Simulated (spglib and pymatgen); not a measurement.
## ErNbO4: a form to analyse

Space group C2/c (No. 15); a = 7.063 Å, b = 10.902 Å, c = 5.090 Å, α = γ = 90.00°, β = 132.08°

```tsv
atom	site	symmetry	x	y	z
Er	4e	2	0.0000	0.3717	0.2500
Nb	4e	2	0.0000	0.1092	0.7500
O	8f	1	0.2503	0.0317	0.2092
O	8f	1	0.3343	0.2874	0.3366
```

### Question
Which lines does a powder of this crystal give with neutron radiation (λ = 1.5401 Å)?

### Answer
Simulated powder pattern, neutron, λ = 1.5401 Å (kinematic, ideal powder, no thermal factors, coherent scattering alone; the 30 strongest lines at most, above 1 %, up to 2θ = 90°):

```csv
2θ (°),d (Å),I/Imax (%),hkl
28.72,3.105,73,(021)
30.13,2.963,63,(-2 2 1)
38.42,2.340,13,(111)
40.60,2.220,23,(-3 1 1)
40.78,2.210,34,(041)
41.83,2.157,55,(-2 4 1)
47.86,1.899,16,(-3 3 2)
48.11,1.889,86,(240)
48.12,1.889,60,(002)
48.97,1.858,100,(-2 4 2)
51.74,1.765,55,(-4 0 2)
56.10,1.637,20,(061)
56.94,1.615,17,(-2 6 1)
57.06,1.612,36,(221)
58.59,1.574,17,(-2 2 3)
60.99,1.517,23,(-4 2 3)
66.33,1.408,20,(-2 4 3)
68.90,1.361,14,(-1 3 3)
71.98,1.310,15,(400)
73.84,1.282,41,(081)
74.37,1.274,20,(420)
74.56,1.271,20,(-2 8 1)
74.68,1.270,35,(-4 0 4)
78.35,1.219,15,(-2 6 3)
79.12,1.209,14,(280)
79.15,1.209,36,(-4 6 1)
79.78,1.201,17,(-2 8 2)
82.66,1.166,13,(-5 5 3)
84.07,1.150,19,(-6 2 3)
89.19,1.097,17,(242)
```

Coordinates from mp-5370 of the Materials Project (computed, not measured). (spglib and pymatgen; tolerance 0.01 Å.)
